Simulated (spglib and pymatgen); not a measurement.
## Ba$_{2}$TiVS$_{6}$: one structure

```yaml
crystal:
  lattice:
    - [6.81156, 0.00000, 0.00000]
    - [-3.40578, 5.89898, 0.00000]
    - [0.00000, 0.00000, 5.66443]
  atoms:
    - { symbol: Ba, position: [0.33333, 0.66667, 0.75210] }
    - { symbol: Ba, position: [0.66667, 0.33333, 0.24790] }
    - { symbol: Ti, position: [0.00000, 0.00000, 0.50000] }
    - { symbol: V, position: [0.00000, 0.00000, 0.00000] }
    - { symbol: S, position: [0.16500, 0.83500, 0.24283] }
    - { symbol: S, position: [0.83500, 0.16500, 0.75717] }
    - { symbol: S, position: [0.16500, 0.33000, 0.24283] }
    - { symbol: S, position: [0.83500, 0.67000, 0.75717] }
    - { symbol: S, position: [0.67000, 0.83500, 0.24283] }
    - { symbol: S, position: [0.33000, 0.16500, 0.75717] }
```

### Question
Compute the reciprocal basis b1, b2, b3 (a_i·b_j = 2π δ_ij).

### Answer
rows in 1/Å:
```
0.9224  0.5326  0.0000
0.0000  1.0651  0.0000
0.0000  0.0000  1.1092
```

Zone volume 1.090 Å⁻³.

### Question
How many irreducible k-points remain of a Γ-centred 8×8×8 mesh, with time reversal?

### Answer
65 of 512.

Structure: Materials Project mp-1228354, relaxed with DFT. Worked out with spglib and pymatgen to 0.01 Å.
